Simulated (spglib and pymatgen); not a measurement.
## FePH2O5 structure problem

```cif
data_H8Fe4O20P4
_chemical_formula_sum 'Fe4 H8 P4 O20'
_space_group_name_H-M_alt 'C2/c'
_space_group_IT_number 15
_space_group_name_Hall '-C 2yc'
_cell_length_a 6.76170
_cell_length_b 7.85901
_cell_length_c 7.54893
_cell_angle_alpha 90.000
_cell_angle_beta 113.957
_cell_angle_gamma 90.000
loop_
_space_group_symop_operation_xyz
  'x, y, z'
  '-x, -y, -z'
  '-x, y, -z+1/2'
  'x, -y, z+1/2'
  'x+1/2, y+1/2, z'
  '-x+1/2, -y+1/2, -z'
  '-x+1/2, y+1/2, -z+1/2'
  'x+1/2, -y+1/2, z+1/2'
loop_
_atom_site_label
_atom_site_type_symbol
_atom_site_symmetry_multiplicity
_atom_site_Wyckoff_symbol
_atom_site_fract_x
_atom_site_fract_y
_atom_site_fract_z
_atom_site_occupancy
Fe1 Fe 4 d 0.25000 0.25000 0.50000 1
H1 H 8 f 0.09346 0.45844 0.20412 1
P1 P 4 e 0.00000 0.08183 0.75000 1
O1 O 8 f 0.20532 0.03191 0.34896 1
O2 O 8 f 0.03562 0.19378 0.59885 1
O3 O 4 e 0.00000 0.38422 0.25000 1
```

### Question
Which lines does a powder of this crystal give with Co Kα radiation (λ = 1.79026 Å)?

### Answer
Simulated powder pattern, Co Kα, λ = 1.79026 Å (kinematic, ideal powder, no thermal factors, no anomalous dispersion; the 30 strongest lines at most, above 1 %, up to 2θ = 90°):

```json
[
 {"2θ (°)": "21.24", "d (Å)": "4.858", "I/Imax (%)": "33", "hkl": "(110)"},
 {"2θ (°)": "21.73", "d (Å)": "4.749", "I/Imax (%)": "65", "hkl": "(-1 1 1)"},
 {"2θ (°)": "26.33", "d (Å)": "3.930", "I/Imax (%)": "8.4", "hkl": "(020)"},
 {"2θ (°)": "29.79", "d (Å)": "3.483", "I/Imax (%)": "100", "hkl": "(111)"},
 {"2θ (°)": "30.40", "d (Å)": "3.414", "I/Imax (%)": "28", "hkl": "(021)"},
 {"2θ (°)": "30.86", "d (Å)": "3.365", "I/Imax (%)": "19", "hkl": "(-1 1 2)"},
 {"2θ (°)": "34.96", "d (Å)": "2.980", "I/Imax (%)": "34", "hkl": "(-2 0 2)"},
 {"2θ (°)": "40.40", "d (Å)": "2.592", "I/Imax (%)": "52", "hkl": "(022)"},
 {"2θ (°)": "40.91", "d (Å)": "2.561", "I/Imax (%)": "14", "hkl": "(-2 2 1)"},
 {"2θ (°)": "43.83", "d (Å)": "2.398", "I/Imax (%)": "13", "hkl": "(-1 3 1)"},
 {"2θ (°)": "48.68", "d (Å)": "2.172", "I/Imax (%)": "7.8", "hkl": "(131)"},
 {"2θ (°)": "49.14", "d (Å)": "2.153", "I/Imax (%)": "14", "hkl": "(-3 1 1)"},
 {"2θ (°)": "49.39", "d (Å)": "2.142", "I/Imax (%)": "7.5", "hkl": "(-1 3 2)"},
 {"2θ (°)": "50.68", "d (Å)": "2.091", "I/Imax (%)": "15", "hkl": "(221)"},
 {"2θ (°)": "54.88", "d (Å)": "1.943", "I/Imax (%)": "8.2", "hkl": "(202)"},
 {"2θ (°)": "55.39", "d (Å)": "1.926", "I/Imax (%)": "13", "hkl": "(-3 1 3)"},
 {"2θ (°)": "57.49", "d (Å)": "1.861", "I/Imax (%)": "10", "hkl": "(113)"},
 {"2θ (°)": "61.87", "d (Å)": "1.741", "I/Imax (%)": "6.1", "hkl": "(222)"},
 {"2θ (°)": "63.24", "d (Å)": "1.707", "I/Imax (%)": "9.2", "hkl": "(042)"},
 {"2θ (°)": "64.29", "d (Å)": "1.682", "I/Imax (%)": "16", "hkl": "(-2 2 4)"},
 {"2θ (°)": "65.36", "d (Å)": "1.658", "I/Imax (%)": "13", "hkl": "(240)"},
 {"2θ (°)": "68.87", "d (Å)": "1.583", "I/Imax (%)": "10", "hkl": "(-3 3 3)"},
 {"2θ (°)": "70.47", "d (Å)": "1.551", "I/Imax (%)": "5.8", "hkl": "(-4 2 2)"},
 {"2θ (°)": "70.74", "d (Å)": "1.546", "I/Imax (%)": "11", "hkl": "(133)"},
 {"2θ (°)": "70.82", "d (Å)": "1.545", "I/Imax (%)": "8.5", "hkl": "(400)"},
 {"2θ (°)": "74.72", "d (Å)": "1.475", "I/Imax (%)": "4.0", "hkl": "(331)"},
 {"2θ (°)": "75.81", "d (Å)": "1.457", "I/Imax (%)": "5.7", "hkl": "(151)"},
 {"2θ (°)": "77.73", "d (Å)": "1.426", "I/Imax (%)": "4.6", "hkl": "(-3 1 5)"},
 {"2θ (°)": "88.19", "d (Å)": "1.286", "I/Imax (%)": "6.0", "hkl": "(-3 5 1)"},
 {"2θ (°)": "88.69", "d (Å)": "1.281", "I/Imax (%)": "5.8", "hkl": "(-4 4 2)"}
]
```

The structure is the DFT-relaxed one (GGA, GGA+U or r2SCAN) of Materials Project entry mp-1188668. (spglib and pymatgen; tolerance 0.01 Å.)
